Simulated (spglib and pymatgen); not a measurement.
```cif
data_Cu2Ge2Ho2
_chemical_formula_sum 'Ho2 Cu2 Ge2'
_space_group_name_H-M_alt 'P63mc'
_space_group_IT_number 186
_space_group_name_Hall 'P 6c -2c'
_cell_length_a 4.22005
_cell_length_b 4.22005
_cell_length_c 7.15251
_cell_angle_alpha 90.000
_cell_angle_beta 90.000
_cell_angle_gamma 120.000
loop_
_atom_site_label
_atom_site_type_symbol
_atom_site_symmetry_multiplicity
_atom_site_Wyckoff_symbol
_atom_site_fract_x
_atom_site_fract_y
_atom_site_fract_z
_atom_site_occupancy
Ho1 Ho 2 a 0.00000 0.00000 0.25005 1
Cu1 Cu 2 b 0.33333 0.66667 0.03661 1
Ge1 Ge 2 b 0.33333 0.66667 0.47405 1
```

### Question
Do the factor-group analysis of the Γ-point phonons.

### Answer
Point group 6mm, 6 atoms in the primitive cell, 18 modes. Γ = 3A1 + 3B1 + 3E1 + 3E2. Acoustic: A1 + E1. IR active: 2A1 + 2E1. Raman active: 2A1 + 2E1 + 3E2. Silent: 3B1. (Labels as in phonopy's character tables, standard setting.)

The structure is the DFT-relaxed one (GGA, GGA+U or r2SCAN) of Materials Project entry mp-9389. (spglib and pymatgen; tolerance 0.01 Å.)
